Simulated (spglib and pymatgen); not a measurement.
**BaNa(FeAs)₄: one structure**

An unreduced description of a crystal follows.

```xyz
10
Lattice="0.0000 12.8254 0.0000 2.7294 -6.4127 0.0000 5.4587 0.0000 -5.4628" Properties=species:S:1:pos:R:3 pbc="T T T"
As     1.3937    -0.3172    -0.8895
As     1.3937     3.5250    -0.8895
As     4.1231     3.5246    -3.6209
As     4.1231    -0.3169    -3.6209
Ba     1.3937     8.0165    -0.8895
Fe     2.7584    11.2229    -2.2576
Fe     2.7584     4.8102    -2.2576
Fe     5.4878    11.2229    -4.9842
Fe     5.4878     4.8102    -4.9842
Na     4.1231     8.0165    -3.6209
```

Task: Reduce this cell to its standard setting and name the space group.

Result: Orthorhombic, point group mmm, Pearson symbol oS20; the primitive cell holds 10 atoms. Sites, in one of the equivalent choices of origin:

Space group Cmmm (No. 65); a = 5.4587 Å, b = 12.8254 Å, c = 5.4628 Å, α = β = γ = 90.00°

| atom | site | symmetry | x | y | z |
|---|---|---|---|---|---|
| Na | 2a | mmm | 0.0000 | 0.0000 | 0.0000 |
| Ba | 2c | mmm | 0.0000 | 0.5000 | 0.5000 |
| Fe | 8m | ..2 | 0.2500 | 0.2500 | 0.2496 |
| As | 4i | m2m | 0.0000 | 0.3502 | 0.0000 |
| As | 4j | m2m | 0.5000 | 0.3502 | 0.5000 |

The structure is the DFT-relaxed one (GGA, GGA+U or r2SCAN) of Materials Project entry mp-1227868. Worked out with spglib and pymatgen to 0.01 Å.
